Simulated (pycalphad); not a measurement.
An equivalent pycalphad script:

```python
from pycalphad import Database, equilibrium, calculate, variables as v
import numpy as np
db = Database('COST507.tdb')
comps = ['FE', 'MG', 'VA']
phases = ['BCC_A2', 'FCC_A1', 'HCP_A3', 'LIQUID']
eq = equilibrium(db, comps, phases, {v.X('MG'): 0.0192, v.T: np.arange(1650, 349, -40), v.P: 101325, v.N: 1}, output=['HM', 'SM'])
```

Computed with pycalphad from the COST 507 light-alloy database (1999), at 1 atm. No gas phase is included, though pure Mg would boil below 1650 K. The database dates from 1999; later assessments differ in places, in temperatures and in the compounds included. Phase fractions are per mole of atoms. Diffusion is slow at the low end, where real alloys seldom reach equilibrium.

Results at three of the temperatures:

```
T = 1650.00 K, P = 101325 Pa, N = 1 mol of atoms
G = -93935 J/mol, H = 51611 J/mol, S = 88.21 J/(mol K)  (SER reference)
chemical potentials (J/mol): Fe -93764, Mg -102651
phase             fraction      x(Fe)      x(Mg)
FCC_A1              0.9857     0.9950     0.0050
LIQUID              0.0143     0.0077     0.9923
```

```
T = 1130.00 K, P = 101325 Pa, N = 1 mol of atoms
G = -51526 J/mol, H = 31321 J/mol, S = 73.32 J/(mol K)  (SER reference)
chemical potentials (J/mol): Fe -51414, Mg -57273
phase             fraction      x(Fe)      x(Mg)
BCC_A2              0.9813     0.9995   0.000548
LIQUID              0.0187   0.000536     0.9995
```

```
T = 370.00 K, P = 101325 Pa, N = 1 mol of atoms
G = -10336 J/mol, H = 1845 J/mol, S = 32.92 J/(mol K)  (SER reference)
chemical potentials (J/mol): Fe -10298, Mg -12291
phase             fraction      x(Fe)      x(Mg)
BCC_A2              0.9808     1.0000   1.09e-11
HCP_A3              0.0192   2.28e-14     1.0000
```

Changes of the phase set, refined by bisection:

| T (K) | phases above | phases below |
|---|---|---|
| 1183.4 | FCC_A1 + LIQUID | BCC_A2 + LIQUID |
| 923.0 | BCC_A2 + LIQUID | BCC_A2 + HCP_A3 |

FCC_A1 is fcc; BCC_A2 is bcc; HCP_A3 is hcp.
